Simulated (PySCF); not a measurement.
Ligand exchange on a metal centre used in film growth or etching (Ti Br-H). Gas-phase values, no solvent.

Level of theory: B3LYP-D3(BJ)/def2-TZVP // TPSS-D3(BJ)/def2-SVP (PySCF). All candidates: neutral, multiplicity 1. B3LYP has the VWN-RPA correlation part, as in Gaussian. 

```yaml
HOMO: -8.79 eV
LUMO: -3.42 eV
HOMO–LUMO gap: 5.37 eV
```

Question: Identify which member has these values.
A. [Ti(H)4]
B. [Ti(Br)(H)3]
C. [Ti(Br)4]
D. [Ti(Br)3(H)]

Answer: B, [Ti(Br)(H)3]. The others give [Ti(Br)4]: -8.50 eV, -3.98 eV, 4.52 eV; [Ti(Br)3(H)]: -8.56 eV, -3.76 eV, 4.80 eV; [Ti(H)4]: -8.64 eV, -3.23 eV, 5.40 eV
